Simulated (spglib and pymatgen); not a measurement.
Simulated powder pattern, Cu Kα, λ = 1.54184 Å (kinematic, ideal powder, no thermal factors, no anomalous dispersion; the 14 strongest lines at most, above 1 %, up to 2θ = 90°):

| 2θ (°) | I/Imax (%) |
|---|---|
| 13.20 | 37 |
| 25.44 | 28 |
| 26.57 | 11 |
| 26.59 | 33 |
| 30.79 | 100 |
| 33.63 | 15 |
| 44.10 | 36 |
| 44.12 | 36 |
| 46.25 | 11 |
| 52.25 | 11 |
| 54.77 | 18 |
| 72.82 | 15 |
| 72.86 | 15 |
| 81.15 | 11 |

Question: To which candidate does the pattern belong?
(A) SrEuS2, R-3m, hexagonal axes (No. 166), a = b = 4.2250 Å, c = 20.7204 Å, α = β = 90.00°, γ = 120.00°
(B) Sr3CaS4, Cmmm (No. 65), a = 8.4398 Å, b = 11.9324 Å, c = 4.2195 Å, α = β = γ = 90.00°
(C) CaEuS2, P4/mmm (No. 123), a = b = 4.1040 Å, c = 5.8158 Å, α = β = γ = 90.00°
(D) CaEuS2, R-3m, hexagonal axes (No. 166), a = b = 4.1053 Å, c = 20.1259 Å, α = β = 90.00°, γ = 120.00°

Answer: D, CaEuS2, R-3m, hexagonal axes (No. 166), a = b = 4.1053 Å, c = 20.1259 Å, α = β = 90.00°, γ = 120.00°

Other candidates: SrEuS2, DFT-relaxed, Materials Project mp-1218296; CaEuS2, DFT-relaxed, Materials Project mp-1227176; Sr3CaS4, DFT-relaxed, Materials Project mp-1218367.

Coordinates from mp-1227261 of the Materials Project (computed, not measured). Analysis: spglib and pymatgen, 0.01 Å.
